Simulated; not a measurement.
# A bimetallic surface: Au on Al(110), three quarters in the top layer, both faces, part 2 of 4

How do strain and neighbours shift the levels in Au on Al(110), three quarters in the top layer, both faces? Spin–orbit coupling is left out of the bands unless a step names it.

DFT, PBE, plane-wave PAW, default files, scalar-relativistic.

So far, work function, upper face (eV): step 2 (the clean face) 3.90.

### Step 3. Relaxing the atoms

System of this step: Al3Au. The cell holds 24 atoms: 6 Au and 18 Al. Cell: a = 8.080 Å, b = 5.713 Å, c = 21.142 Å, α = 90.0°, β = 90.0°, γ = 90.0°. It derives from Al. How the cell was made: overlayer; added: Au; how: three quarters in the top layer, both faces. Regions: L1, 4 atoms (1 Al and 3 Au); L2, 4 atoms (4 Al); L3, 4 atoms (4 Al); mid, 4 atoms (4 Al); rest, 8 atoms (5 Al and 3 Au). Vacuum lies along c.

The cut or typed positions aren't at rest, and spectra shift with geometry, so the relaxation comes first. 8 atoms are held to stand for the bulk.

input.yaml reads:

```yaml
crystal:
  lattice:
    - [8.08, 0.0, 0.0]
    - [0.0, 5.713422792, 0.0]
    - [0.0, 0.0, 21.14177849]
  atoms:
    - { symbol: Au, position: [0.0, 0.0, 0.668902027] }
    - { symbol: Au, position: [0.5, 0.0, 0.668902027] }
    - { symbol: Au, position: [0.0, 0.5, 0.668902027] }
    - { symbol: Al, position: [0.5, 0.5, 0.668902027] }
    - { symbol: Al, position: [0.25, 0.25, 0.601341216] }
    - { symbol: Al, position: [0.75, 0.25, 0.601341216] }
    - { symbol: Al, position: [0.25, 0.75, 0.601341216] }
    - { symbol: Al, position: [0.75, 0.75, 0.601341216] }
    - { symbol: Al, position: [0.0, 0.0, 0.533780405] }
    - { symbol: Al, position: [0.5, 0.0, 0.533780405] }
    - { symbol: Al, position: [0.0, 0.5, 0.533780405] }
    - { symbol: Al, position: [0.5, 0.5, 0.533780405] }
    - { symbol: Al, position: [0.25, 0.25, 0.466219595] }
    - { symbol: Al, position: [0.75, 0.25, 0.466219595] }
    - { symbol: Al, position: [0.25, 0.75, 0.466219595] }
    - { symbol: Al, position: [0.75, 0.75, 0.466219595] }
    - { symbol: Al, position: [0.0, 0.0, 0.398658784] }
    - { symbol: Al, position: [0.5, 0.0, 0.398658784] }
    - { symbol: Al, position: [0.0, 0.5, 0.398658784] }
    - { symbol: Al, position: [0.5, 0.5, 0.398658784] }
    - { symbol: Au, position: [0.25, 0.25, 0.331097973] }
    - { symbol: Au, position: [0.75, 0.25, 0.331097973] }
    - { symbol: Au, position: [0.25, 0.75, 0.331097973] }
    - { symbol: Al, position: [0.75, 0.75, 0.331097973] }
kpoints:
  mp_grid: { grid: [4, 6, 1] }
scf:
  occupations: { method: fermi_dirac, width: 0.05 }
  n_extra_bands: 18
hamiltonian:
  xc: pbe
  pseudopotentials: { kind: paw }
output:
  forces: true
  write_potential: true
  volumetric_format: []
relax:
  f_tol: 0.03
  max_steps: 45
  constraints: [{ sites: [8, 9, 10, 11, 12, 13, 14, 15] }]
```

The run is started by

```
dft run input.yaml --threads 4 --pin off --max-ram 14336MiB --backend cpu --events-out ev --progress --plain --runs-dir out
```

Numbers of over 12 decimals in the logs are rounded to 6 here.

Output:

```text
[...]
Crystal: 24 atoms, lattice volume = 975.999 Å³
Basis set: ecut = 420 eV, 19159 PW (Γ), exchange–correlation on 120×80×288 points (8 copies of the dense FFT grid, shifted against one another)
Bands: 102, of which v1, the nominal top of the filled ones, is band 84 counted from 1 (83 counted from 0)
Symmetry: 2 space group operations
[...]
k-points: 14 of 24
[...]
SCF iter   1: F=—  HF=-88569.341619 eV  |F-HF|=—  |Δ(HF+E_count)|=         —  Δρ=2.18e-3  dr2=5.63e-1  ethr=1.77e-3  ⟨swp⟩=9.2  Hψ=7215  notcnv=0  defer=13
[...]
SCF iter   6: F=-88569.296073 eV  HF=-88569.296073 eV  |F-HF|=2.46e-7  |Δ(HF+E_count)|=   2.57e-6  Δρ=8.55e-6  dr2=9.23e-7  ethr=5.46e-9  ⟨swp⟩=11.3  Hψ=13777  notcnv=0
SCF 1 converged in 6 iterations: F = -88569.296073 eV  dr2 = 9.23e-7
[...]
relax step   1: F+E_penalty+E_count = -88569.29607278 eV  Δ(F+E_penalty+E_count) = +0.000e0 eV  max|allowed force component| = 8.256e-1 eV/Å  Δτ_max = 0.0000 Å  (6 SCF iters, dr2 threshold 2.25e-5 eV, accepted)
[...]
SCF iter   6: F=-88570.224623 eV  HF=-88570.224622 eV  |F-HF|=1.48e-6  |Δ(HF+E_count)|=   2.60e-5  Δρ=1.63e-5  dr2=3.21e-6  ethr=2.54e-8  ⟨swp⟩=13.8  Hψ=15063  notcnv=0
SCF 2 converged in 6 iterations: F = -88570.224623 eV  dr2 = 3.21e-6
relax step   2: F+E_penalty+E_count = -88570.22462334 eV  Δ(F+E_penalty+E_count) = -9.286e-1 eV  max|allowed force component| = 2.789e-1 eV/Å  Δτ_max = 0.1962 Å  (6 SCF iters, dr2 threshold 4.26e-5 eV, accepted)
SCF iter   1: F=—  HF=-88570.343967 eV  |F-HF|=—  |Δ(HF+E_count)|=         —  Δρ=2.89e-3  dr2=1.85e-1  ethr=1.11e-3  ⟨swp⟩=3.9  Hψ=3255  notcnv=0  defer=60
[...]
SCF iter   6: F=-88570.306308 eV  HF=-88570.306307 eV  |F-HF|=1.01e-6  |Δ(HF+E_count)|=   4.45e-6  Δρ=9.56e-6  dr2=7.27e-7  ethr=2.89e-9  ⟨swp⟩=13.2  Hψ=12923  notcnv=0
SCF 3 converged in 6 iterations: F = -88570.306308 eV  dr2 = 7.27e-7
relax step   3: F+E_penalty+E_count = -88570.30630813 eV  Δ(F+E_penalty+E_count) = -8.168e-2 eV  max|allowed force component| = 9.375e-2 eV/Å  Δτ_max = 0.0780 Å  (6 SCF iters, dr2 threshold 4.86e-6 eV, accepted)
[...]
relax step   4: F+E_penalty+E_count = -88570.31148704 eV  Δ(F+E_penalty+E_count) = -5.179e-3 eV  max|allowed force component| = 2.087e-2 eV/Å  Δτ_max = 0.0141 Å  (5 SCF iters, dr2 threshold 9.93e-7 eV, accepted)
[...]
SCF iter   3: F=-88570.311487 eV  HF=-88570.311487 eV  |F-HF|=6.32e-9  |Δ(HF+E_count)|=   4.09e-8  Δρ=1.36e-6  dr2=2.15e-8  ethr=5.95e-11  ⟨swp⟩=9.9  Hψ=12019  notcnv=0
SCF 5 converged in 3 iterations: F = -88570.311487 eV  dr2 = 2.15e-8
relax step   5: F+E_penalty+E_count = -88570.31148731 eV  Δ(F+E_penalty+E_count) = -2.754e-7 eV  max|allowed force component| = 2.089e-2 eV/Å  Δτ_max = 0.0000 Å  (3 SCF iters, accepted)
NSCF: frozen V_eff on 14 k-points
[...]
SCF converged after 3 iterations
Free energy (F): -88570.311487 eV
[...]
Internal energy: -88570.238344 eV  (E = F + TS)
E sigma→0 (E₀):  -88570.274916 eV
Entropy (-TS):   -0.073144 eV (-3.048 meV/atom)
Fermi energy:    1.980897 eV
[...]
--- Forces (eV/Å), atoms counted from 1 ---
  atom   1  Au     0.00344467     0.02089356     0.01377788
  atom   2  Au    -0.00171591     0.00357675    -0.00705424
  atom   3  Au    -0.00075248    -0.01975399     0.01454670
  atom   4  Al    -0.00095214    -0.00036995    -0.00655608
  atom   5  Al     0.01116312    -0.00566139    -0.00050211
  atom   6  Al    -0.00946350    -0.00515484    -0.00982730
  atom   7  Al     0.02078634     0.00200735    -0.01182284
  atom   8  Al    -0.01847845     0.00483972    -0.00092390
  atom   9  Al    -0.00853124     0.01967801    -0.67823385
  atom  10  Al    -0.02409448     0.00677385    -0.62200636
  atom  11  Al     0.00035769    -0.01484489    -0.71019048
  atom  12  Al     0.00205149     0.00094689    -0.30274401
  atom  13  Al     0.00853124    -0.01967801     0.67823385
  atom  14  Al     0.02409448    -0.00677385     0.62200636
  atom  15  Al    -0.00035769     0.01484489     0.71019048
  atom  16  Al    -0.00205149    -0.00094689     0.30274401
  atom  17  Al    -0.01116312     0.00566139     0.00050211
  atom  18  Al     0.00946350     0.00515484     0.00982730
  atom  19  Al    -0.02078634    -0.00200735     0.01182284
  atom  20  Al     0.01847845    -0.00483972     0.00092390
  atom  21  Au    -0.00344467    -0.02089356    -0.01377788
  atom  22  Au     0.00171591    -0.00357675     0.00705424
  atom  23  Au     0.00075248     0.01975399    -0.01454670
  atom  24  Al     0.00095214     0.00036995     0.00655608
  max |Σ_I F_I| component: 1.91e-17 eV/Å
--- Band table (eV; the first three rows and the last of 14) ---
  k-point 0: bands = [... 80 lower, 1.0426, 1.0427, 1.5300, 1.5948, 1.6668, 1.9088, 2.5163, 2.6044, ... 14 higher]
  k-point 1: bands = [... 80 lower, 0.8666, 0.9902, 1.6713, 1.9182, 1.9516, 2.2356, 2.4734, 2.7667, ... 14 higher]
  k-point 2: bands = [... 80 lower, 1.6273, 1.6480, 2.0059, 2.0852, 2.4080, 2.5286, 2.5745, 3.0480, ... 14 higher]
  k-point 13: bands = [... 80 lower, 1.7100, 1.7515, 2.0235, 2.1471, 2.4402, 2.4413, 2.4460, 2.5351, ... 14 higher]
--- Relaxed structure (5 steps of the walk, 5 accepted, 0 SCFs on fresh bases) ---
  F+E_penalty+E_count = -88570.31148731 eV   max|allowed force component| = 2.089e-2 eV/Å
  atoms:
    - { symbol: Au, position: [-0.000474133, -0.00051105, 0.657891] }
    - { symbol: Au, position: [0.499101, 0.000867326, 0.657239] }
    - { symbol: Au, position: [-0.00208345, 0.500867, 0.659369] }
    - { symbol: Al, position: [0.500181, 0.502781, 0.666550] }
    - { symbol: Al, position: [0.247914, 0.253447, 0.609035] }
    - { symbol: Al, position: [0.751013, 0.252963, 0.608601] }
    - { symbol: Al, position: [0.247916, 0.747660, 0.608288] }
    - { symbol: Al, position: [0.751011, 0.748292, 0.609070] }
    - { symbol: Al, position: [0.0, 0.0, 0.533780] }
    - { symbol: Al, position: [0.5, 0.0, 0.533780] }
    - { symbol: Al, position: [0.0, 0.5, 0.533780] }
    - { symbol: Al, position: [0.5, 0.5, 0.533780] }
    - { symbol: Al, position: [0.25, 0.25, 0.466219595] }
    - { symbol: Al, position: [0.75, 0.25, 0.466219595] }
    - { symbol: Al, position: [0.25, 0.750000, 0.466219595] }
    - { symbol: Al, position: [0.75, 0.750000, 0.466219595] }
    - { symbol: Al, position: [0.00208605, -0.00344694, 0.390965] }
    - { symbol: Al, position: [0.498987, -0.00296293, 0.391399] }
    - { symbol: Al, position: [0.00208362, 0.502340, 0.391712] }
    - { symbol: Al, position: [0.498989, 0.501708, 0.390930] }
    - { symbol: Au, position: [0.250474, 0.250511, 0.342109] }
    - { symbol: Au, position: [0.750899, 0.249133, 0.342761] }
    - { symbol: Au, position: [0.252083, 0.749133, 0.340631] }
    - { symbol: Al, position: [0.749819, 0.747219, 0.333450] }
```

Elapsed: 1.9 min, on 4 threads of Arm Neoverse V1, shared host; peak memory 2.7 GiB; 7.5 min of CPU time.

The steps of the relaxation:

| step | energy less that of the first step (eV) | largest force component (eV/Å) |
| --- | --- | --- |
| 1 | 0.0000 | 0.8256 |
| 2 | -0.9285 | 0.2789 |
| 3 | -1.0102 | 0.0938 |
| 4 | -1.0154 | 0.0209 |
| 5 | -1.0154 | 0.0209 |

Forces are held to the 2 operations that the run works with; a distortion that breaks them can't arise in this run.

The atoms that moved most (Å):

| atom | dx | dy | dz | length |
| --- | --- | --- | --- | --- |
| Au22 | 0.007 | -0.005 | 0.247 | 0.247 |
| Au2 | -0.007 | 0.005 | -0.247 | 0.247 |
| Au21 | 0.004 | 0.003 | 0.233 | 0.233 |
| Au1 | -0.004 | -0.003 | -0.233 | 0.233 |
| Au23 | 0.017 | -0.005 | 0.202 | 0.202 |
| Au3 | -0.017 | 0.005 | -0.202 | 0.202 |
| Al5 | -0.017 | 0.020 | 0.163 | 0.165 |
| Al17 | 0.017 | -0.020 | -0.163 | 0.165 |

Numbers from this step:

| Quantity | Value |
| --- | --- |
| free energy | -88570.3115 eV |
| energy at zero smearing | -88570.2749 eV |
| smearing term TS | 0.07314 eV |
| Fermi energy | 1.981 eV |
| symmetry operations | 2 |
| work function, upper face | 4.548 eV |
| work function, lower face | 4.548 eV |

The relaxation ends 42 meV an atom lower, with a largest force component of 0.021 eV/Å on the free atoms. Between step 2 and this run (24 atoms) the value for the work function, upper face moves from 3.90 eV to 4.55 eV (+17 %).

### Step 4. Bands by layer

The main run: bands along the zone's path, each state's share in the top and middle regions, the DOS and the planar potential. The cell holds 4 small cells, so the bands are unfolded.

input.yaml reads:

```yaml
crystal:
  lattice:
    - [8.08, 0.0, 0.0]
    - [0.0, 5.713422792, 0.0]
    - [0.0, 0.0, 21.14177849]
  atoms:
    - { symbol: Au, position: [-0.0004741326, -0.0005110504, 0.6578912752] }
    - { symbol: Au, position: [0.4991008617, 0.0008673258, 0.6572387698] }
    - { symbol: Au, position: [-0.0020834456, 0.500867344, 0.6593694375] }
    - { symbol: Al, position: [0.5001811119, 0.5027806561, 0.6665500421] }
    - { symbol: Al, position: [0.2479139507, 0.2534469403, 0.6090354594] }
    - { symbol: Al, position: [0.7510125869, 0.2529629333, 0.6086007225] }
    - { symbol: Al, position: [0.2479163819, 0.7476597324, 0.6082884584] }
    - { symbol: Al, position: [0.7510109589, 0.7482915761, 0.6090697626] }
    - { symbol: Al, position: [0.0, 0.0, 0.533780405] }
    - { symbol: Al, position: [0.5, 0.0, 0.533780405] }
    - { symbol: Al, position: [0.0, 0.5, 0.533780405] }
    - { symbol: Al, position: [0.5, 0.5, 0.533780405] }
    - { symbol: Al, position: [0.25, 0.25, 0.466219595] }
    - { symbol: Al, position: [0.75, 0.25, 0.466219595] }
    - { symbol: Al, position: [0.25, 0.75, 0.466219595] }
    - { symbol: Al, position: [0.75, 0.75, 0.466219595] }
    - { symbol: Al, position: [0.0020860493, -0.0034469403, 0.3909645406] }
    - { symbol: Al, position: [0.4989874131, -0.0029629333, 0.3913992775] }
    - { symbol: Al, position: [0.0020836181, 0.5023402676, 0.3917115416] }
    - { symbol: Al, position: [0.4989890411, 0.5017084239, 0.3909302374] }
    - { symbol: Au, position: [0.2504741326, 0.2505110504, 0.3421087248] }
    - { symbol: Au, position: [0.7508991383, 0.2491326742, 0.3427612302] }
    - { symbol: Au, position: [0.2520834456, 0.749132656, 0.3406305625] }
    - { symbol: Al, position: [0.7498188881, 0.7472193439, 0.3334499579] }
kpoints:
  mp_grid: { grid: [6, 8, 1] }
scf:
  occupations: { method: fermi_dirac, width: 0.05 }
  n_extra_bands: 25
hamiltonian:
  xc: pbe
  pseudopotentials: { kind: paw }
output:
  forces: true
  write_potential: true
  volumetric_format: []
  dos:
    projected:
      site_lists:
        layer_1: [3, 2, 1, 0]
        layer_2: [7, 6, 5, 4]
        layer_3: [8, 9, 10, 11]
        middle: [12, 13, 14, 15]
        other_layers: [16, 17, 18, 19, 20, 21, 22, 23]
    de: 0.05
    e_range: [-30, 12]
    method: { smearing: { sigma: 0.15, scheme: gaussian } }
  eigenstates:
    kpoints:
      - [0.0, 0.0, 0.0]
      - [-0.125, 0.0, 0.0]
      - [-0.25, 0.0, 0.0]
      - [-0.375, 0.0, 0.0]
      - [0.5, 0.0, 0.0]
      - [0.375, 0.0, 0.0]
      # [... 9 more points ...]
      - [0.0, -0.2, 0.0]
      - [0.0, -0.1, 0.0]
    e_range: [-8.0, 4.0]
    unfold:
      supercell_matrix: [[2, 0, 0], [0, 2, 0], [0, 0, 1]]
      layers:
        axis: 3
        edges: [0.144251, 0.428965, 0.429065, 0.571324, 0.571424, 0.855747]
```

Output:

```text
[...]
Crystal: 24 atoms, lattice volume = 975.999 Å³
Basis set: ecut = 420 eV, 19159 PW (Γ), exchange–correlation on 120×80×288 points (8 copies of the dense FFT grid, shifted against one another)
Bands: 109, of which v1, the nominal top of the filled ones, is band 84 counted from 1 (83 counted from 0)
Symmetry: 2 space group operations
[...]
k-points: 26 of 48
[...]
SCF iter   1: F=—  HF=-88570.347625 eV  |F-HF|=—  |Δ(HF+E_count)|=         —  Δρ=2.28e-3  dr2=6.28e-1  ethr=1.77e-3  ⟨swp⟩=7.9  Hψ=13734  notcnv=0  defer=153
[...]
SCF iter   7: F=-88570.294757 eV  HF=-88570.294757 eV  |F-HF|=1.10e-7  |Δ(HF+E_count)|=   4.66e-7  Δρ=2.37e-6  dr2=8.62e-8  ethr=5.95e-11  ⟨swp⟩=24.8  Hψ=28723  notcnv=0
SCF 1 converged in 7 iterations: F = -88570.294757 eV  dr2 = 8.62e-8
[...]
SCF converged after 7 iterations
Free energy (F): -88570.294757 eV
[...]
Internal energy: -88570.222603 eV  (E = F + TS)
E sigma→0 (E₀):  -88570.258680 eV
Entropy (-TS):   -0.072154 eV (-3.006 meV/atom)
Fermi energy:    1.996311 eV
[...]
--- Forces (eV/Å), atoms counted from 1 ---
  atom   1  Au     0.00736067     0.02372500     0.02305788
  atom   2  Au     0.00974554    -0.00751332    -0.00505414
  atom   3  Au     0.01442209    -0.01812787    -0.03146600
  atom   4  Al     0.00172647    -0.02448447     0.03117828
  atom   5  Al     0.00000580     0.03662805     0.02863028
  atom   6  Al     0.00089723     0.03934882     0.07647798
  atom   7  Al    -0.00613477    -0.03759937     0.02749028
  atom   8  Al    -0.00001157    -0.03994600     0.04669020
  atom   9  Al     0.01380916     0.01903461    -0.68127219
  atom  10  Al    -0.04330732     0.00820675    -0.61582781
  atom  11  Al     0.02665248    -0.01208858    -0.69108459
  atom  12  Al    -0.01095931     0.00370930    -0.32343471
  atom  13  Al    -0.01380916    -0.01903461     0.68127219
  atom  14  Al     0.04330732    -0.00820675     0.61582781
  atom  15  Al    -0.02665248     0.01208858     0.69108459
  atom  16  Al     0.01095931    -0.00370930     0.32343471
  atom  17  Al    -0.00000580    -0.03662805    -0.02863028
  atom  18  Al    -0.00089723    -0.03934882    -0.07647798
  atom  19  Al     0.00613477     0.03759937    -0.02749028
  atom  20  Al     0.00001157     0.03994600    -0.04669020
  atom  21  Au    -0.00736067    -0.02372500    -0.02305788
  atom  22  Au    -0.00974554     0.00751332     0.00505414
  atom  23  Au    -0.01442209     0.01812787     0.03146600
  atom  24  Al    -0.00172647     0.02448447    -0.03117828
  max |Σ_I F_I| component: 6.25e-17 eV/Å
--- Band table (eV; the first three rows and the last of 26) ---
  k-point 0: bands = [... 80 lower, 1.0283, 1.0291, 1.5092, 1.5756, 1.6543, 1.8954, 2.5038, 2.5893, ... 21 higher]
  k-point 1: bands = [... 80 lower, 0.8439, 0.8955, 1.5899, 1.8655, 1.8937, 1.9514, 2.2247, 2.6992, ... 21 higher]
  k-point 2: bands = [... 80 lower, 1.0564, 1.1513, 1.7937, 2.0992, 2.4115, 2.5241, 2.5904, 2.8234, ... 21 higher]
  k-point 25: bands = [... 80 lower, 1.6941, 1.7356, 2.0000, 2.1296, 2.4139, 2.4163, 2.4234, 2.5159, ... 21 higher]
```

It took 1.9 min on 4 threads; peak memory 3.6 GiB.

Numbers from this step:

- free energy: -88570.2948 eV
- energy at zero smearing: -88570.2587 eV
- smearing term TS: 0.07215 eV
- Fermi energy: 1.996 eV
- share of occupied states in no projected shell: 0.0121 of the occupied states in the window
- DOS at the Fermi level: 8.787 states/eV/cell
- work function, upper face: 4.546 eV
- work function, lower face: 4.546 eV

A(k,E), total over k along the path and E. Zero: Fermi level.

Values in eV⁻¹, 12 rows by 16 columns, each cell a mean:
```
0.42 0.77 0.93 0.99 0.99 1.31 1.68 2.26 2.21 1.45 1.06 1.46 1.57 1.40 0.73 0.33
0.34 0.61 1.29 0.77 0.99 1.99 1.61 1.91 1.51 1.00 1.89 1.92 1.30 1.87 0.65 0.29
0.94 0.73 1.28 1.83 1.86 1.57 2.08 1.33 1.72 2.12 1.32 1.52 1.70 1.30 1.25 1.12
0.85 0.86 0.70 1.13 1.16 1.74 1.39 1.13 1.34 1.72 1.20 0.94 1.58 0.86 0.47 0.77
0.54 0.86 0.93 1.44 1.54 1.62 1.17 0.66 0.68 1.52 2.25 2.21 1.31 1.40 0.71 0.38
1.15 0.76 1.21 1.35 1.41 0.77 1.06 1.12 0.95 1.55 2.20 1.87 1.94 0.51 1.23 1.49
0.90 1.43 1.17 0.94 0.60 0.76 0.99 1.18 1.52 1.37 1.94 2.62 1.63 1.13 0.51 0.65
2.15 2.38 2.45 2.05 1.54 0.76 0.88 1.54 1.38 1.43 1.78 2.19 1.83 1.32 1.78 1.92
3.21 2.35 1.76 1.71 2.21 2.65 2.58 2.45 2.48 2.37 2.17 1.96 2.71 3.88 3.86 3.56
2.11 2.20 2.62 2.84 3.00 3.76 4.06 3.60 3.29 3.34 3.51 3.59 3.09 2.92 2.38 2.07
1.61 2.15 1.89 1.52 1.37 1.11 1.11 2.08 2.98 2.91 2.37 2.15 2.61 1.68 1.28 1.52
1.43 1.30 0.97 0.82 0.90 0.60 0.68 1.03 0.65 0.47 0.37 0.36 0.71 2.00 1.77 1.62
```
Columns: k along the path (Å⁻¹) from 0 to 3.75 (not evenly spaced); rows upwards: E (eV) from -7.7 to 3.7.

[end of part 2 of 4]

[Logs are printed without paths, hosts, clocks, repeated set-up lines and the standing remarks that a program may print on its own settings, such as how far it seeks lower states.]

[Hosts, paths, dates, database ids (printed as entryN), source tags and the programs' standing remarks are cut or masked in the printed files.]

[Maps of the electrostatic potential energy from the program leave out the sawtooth potential of an applied field or a dipole correction, so their vacuum need not be flat; work functions include it.]
